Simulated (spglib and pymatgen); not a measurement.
Here is the system:

```yaml
crystal:
  lattice:
    - [4.22587, 0.00000, 0.00000]
    - [0.00000, 4.22587, 0.00000]
    - [0.00000, 0.00000, 10.65282]
  atoms:
    - { symbol: La, position: [0.50000, 0.00000, 0.75020] }
    - { symbol: La, position: [0.00000, 0.50000, 0.24980] }
    - { symbol: Ge, position: [0.00000, 0.50000, 0.87563] }
    - { symbol: Ge, position: [0.50000, 0.00000, 0.12437] }
    - { symbol: Ge, position: [0.50000, 0.00000, 0.37612] }
    - { symbol: Ge, position: [0.00000, 0.50000, 0.62388] }
    - { symbol: Ir, position: [0.50000, 0.50000, 0.00000] }
    - { symbol: Rh, position: [0.00000, 0.00000, 0.50000] }
    - { symbol: Rh, position: [0.00000, 0.00000, 0.00000] }
    - { symbol: Rh, position: [0.50000, 0.50000, 0.50000] }
```

Q: Determine the space group and list the independent atoms.

A: Tetragonal, point group -42m, Pearson symbol tP10; the primitive cell holds 10 atoms. Sites, in one of the equivalent choices of origin:

Space group P-4m2 (No. 115); a = 4.2259 Å, b = 4.2259 Å, c = 10.6528 Å, α = 90.00°, β = 90.00°, γ = 90.00°

```csv
atom,site,symmetry,x,y,z
La,2g,2mm.,0.0000,0.5000,0.2498
Ge,2g,2mm.,0.5000,0.0000,0.1244
Ge,2g,2mm.,0.5000,0.0000,0.3761
Ir,1b,-4m2,0.5000,0.5000,0.0000
Rh,1d,-4m2,0.0000,0.0000,0.5000
Rh,1a,-4m2,0.0000,0.0000,0.0000
Rh,1c,-4m2,0.5000,0.5000,0.5000
```

Coordinates from mp-1223229 of the Materials Project (computed, not measured). By spglib and pymatgen, symprec 0.01 Å.
